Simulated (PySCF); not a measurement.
Gas-phase reaction: 2 ICl ⇌ I2 + 2 Cl

Method: PySCF energies (xtb for GFN2) plus ideal-gas RRHO corrections (1 bar). † marks an energy on the PBE0/def2-TZVP geometry and frequencies; other levels use their own. MP2 and CCSD(T) freeze the core. Open shells (unrestricted): Cl (multiplicity 2, electronic degeneracy 6); the rest are closed-shell singlets. GFN2 has no spin-polarisation term. Spin-orbit splitting is ignored; it lowers the true energy and changes the entropy of Cl. B3LYP is the form with VWN-RPA correlation. I: scalar-relativistic def2 core potential, no spin-orbit coupling. MP2 isn't extrapolated to the basis-set limit; its ΔH°(298 K) is 194.3 kJ in def2-SVP and 260.8 kJ in def2-TZVPP. CCSD(T) isn't extrapolated to the basis-set limit; its ΔH°(298 K) is 188.3 kJ in def2-SVP and 243.7 kJ in def2-TZVPP. The harmonic model lacks anharmonicity and excited electronic states, which grow with temperature; levels with a mode under 35 cm⁻¹ are left out.

ΔH° and ΔS° at 298 K: B3LYP/def2-TZVP† 254 kJ, 102 J/K; CCSD(T)/def2-SVP† 188 kJ, 102 J/K; GFN2-xTB 306 kJ, 101 J/K; M06-2X/def2-TZVP† 265 kJ, 102 J/K; MP2/def2-TZVPP† 261 kJ, 102 J/K; PBE/def2-TZVP† 294 kJ, 102 J/K.

Problem. With the heat capacities included, give log10 K (1 bar) at 600, 1200, 1400, 1600, 2000 K from B3LYP/def2-TZVP†, CCSD(T)/def2-SVP†, GFN2-xTB, M06-2X/def2-TZVP†, MP2/def2-TZVPP†, PBE/def2-TZVP†.

Solution. 
| T (K) | B3LYP/def2-TZVP† | CCSD(T)/def2-SVP† | GFN2-xTB | M06-2X/def2-TZVP† | MP2/def2-TZVPP† | PBE/def2-TZVP† |
|---|---|---|---|---|---|---|
| 600 | -16.7 | -11.0 | -21.3 | -17.7 | -17.3 | -20.2 |
| 1200 | -5.5 | -2.7 | -7.9 | -6.0 | -5.8 | -7.3 |
| 1400 | -3.9 | -1.5 | -6.0 | -4.3 | -4.2 | -5.4 |
| 1600 | -2.7 | -0.5 | -4.5 | -3.1 | -2.9 | -4.0 |
| 2000 | -1.0 | 0.7 | -2.5 | -1.3 | -1.2 | -2.0 |
